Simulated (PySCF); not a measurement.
Gas-phase reaction: GaH + 2 CH2 + 2 H = GaH(CH3)2

Energies from PySCF, thermal terms from the rigid-rotor harmonic-oscillator model, ideal gas at 1 bar. † marks an energy on the PBE0/def2-TZVP geometry and frequencies. MP2 freezes the core. Open shells (unrestricted): CH2 (multiplicity 3), H (multiplicity 2); the rest are closed-shell singlets. Ga: all electrons, no relativistic terms. Methyl groups turn as free rotors in GaH(CH3)2. GaH, GaH(CH3)2: computed as isolated molecules; such fragments, hydroxides, amides, oligomers or adducts are transient or little studied in the gas. MP2 isn't extrapolated to the basis-set limit; its ΔH°(298 K) is -1345.3 kJ in def2-SVP and -1405.9 kJ in def2-TZVPP. The harmonic model lacks anharmonicity and excited electronic states, which grow with temperature; levels with a mode under 35 cm⁻¹ are left out.

ΔH° and ΔS° at 298 K: MP2/def2-SVP† -1345 kJ, -500 J/K; PBE/def2-TZVP† -1376 kJ, -500 J/K; LDA/def2-TZVP† -1584 kJ, -500 J/K.

Question: With the heat capacities included, give log10 K (1 bar) at 500, 800, 1200, 1400, 2000 K from MP2/def2-SVP†, PBE/def2-TZVP†, LDA/def2-TZVP†.

Answer: 
| T (K) | MP2/def2-SVP† | PBE/def2-TZVP† | LDA/def2-TZVP† |
|---|---|---|---|
| 500 | 114.2 | 117.4 | 139.1 |
| 800 | 61.0 | 63.0 | 76.6 |
| 1200 | 31.4 | 32.8 | 41.8 |
| 1400 | 23.0 | 24.2 | 31.9 |
| 2000 | 7.9 | 8.7 | 14.1 |
